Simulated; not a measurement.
Bond stretch in C₂H₄O, SMILES C(C)=O. The C2–H7 bond (C2 also carries C, O; H7 carries nothing else) is varied alone, starting from the PBE0/def2-TZVP optimised geometry.

Levels: RKS-PBE = restricted PBE/cc-pVTZ run with an electronic-structure code; UKS-PBE = unrestricted PBE/cc-pVTZ run with an electronic-structure code; RKS-PBE0 = restricted PBE0/cc-pVTZ; MRCISD+Q = FIC MRCISD+Q on CASSCF(2,2)/cc-pVTZ, frozen core.

Energies relative to the lowest point of each curve near equilibrium, in kJ/mol; the last columns give the difference from MRCISD+Q:

| R / Å | RKS-PBE | UKS-PBE | RKS-PBE0 | MRCISD+Q | RKS-PBE − MRCISD+Q | UKS-PBE − MRCISD+Q | RKS-PBE0 − MRCISD+Q |
|---|---|---|---|---|---|---|---|
| 0.88 | 128.7 | 128.7 | 122.9 | 120.1 | 8.6 | 8.6 | 2.8 |
| 0.95 | 55.6 | 55.6 | 51.2 | 49.1 | 6.5 | 6.5 | 2.1 |
| 0.99 | 30.1 | 30.1 | 26.6 | 25.0 | 5.1 | 5.1 | 1.6 |
| 1.06 | 5.8 | 5.8 | 4.2 | 3.5 | 2.2 | 2.2 | 0.7 |
| 1.09 | 1.4 | 1.4 | 0.7 | 0.4 | 0.9 | 0.9 | 0.3 |
| 1.11 | 0.0 | 0.0 | 0.0 | 0.0 | 0.0 | 0.0 | 0.0 |
| 1.14 | 0.0 | 0.0 | 1.0 | 1.4 | -1.4 | -1.4 | -0.4 |
| 1.18 | 3.2 | 3.2 | 5.6 | 6.5 | -3.3 | -3.3 | -0.9 |
| 1.22 | 9.2 | 9.2 | 13.1 | 14.4 | -5.3 | -5.3 | -1.3 |
| 1.27 | 19.7 | 19.7 | 25.7 | 27.5 | -7.7 | -7.7 | -1.8 |
| 1.38 | 50.5 | 50.5 | 61.2 | 63.6 | -13.2 | -13.2 | -2.4 |
| 1.51 | 92.8 | 92.8 | 109.5 | 111.8 | -19.1 | -19.1 | -2.3 |
| 1.65 | 139.1 | 139.1 | 162.4 | 163.1 | -24.0 | -24.0 | -0.7 |
| 1.83 | 194.9 | 194.9 | 226.4 | 222.3 | -27.4 | -27.4 | 4.2 |
| 2.02 | 247.1 | 247.1 | 286.6 | 273.9 | -26.8 | -26.8 | 12.7 |
| 2.26 | 302.8 | 302.8 | 351.4 | 322.8 | -20.0 | -20.0 | 28.6 |
| 2.45 | 339.4 | 334.2 | 394.4 | 350.0 | -10.6 | -15.8 | 44.4 |
| 2.74 | 384.1 | 359.8 | 448.0 | 376.1 | 8.1 | -16.2 | 71.9 |
| 3.00 | 414.7 | 370.9 | 485.6 | 388.5 | 26.2 | -17.6 | 97.1 |
| 3.32 | 442.7 | 377.0 | 521.1 | 396.0 | 46.7 | -19.0 | 125.1 |
| 3.83 | 471.8 | 380.2 | 560.0 | 400.3 | 71.4 | -20.1 | 159.6 |

RKS-PBE is furthest from MRCISD+Q at 3.83 (71.4 kJ/mol, above); its mean absolute difference over the points is 15.9 kJ/mol.

UKS-PBE is furthest from MRCISD+Q at 1.83 (-27.4 kJ/mol, below); its mean absolute difference over the points is 12.4 kJ/mol.

RKS-PBE0 is furthest from MRCISD+Q at 3.83 (159.6 kJ/mol, above); its mean absolute difference over the points is 26.7 kJ/mol.

The restricted form behind RKS-PBE, RKS-PBE0 keeps the bonding electrons paired and can't separate into open-shell fragments. The unrestricted determinant behind UKS-PBE is spin-contaminated at 2.45 to 3.83 Å (<S²> up to 1.0, against 0.00 for a pure singlet).
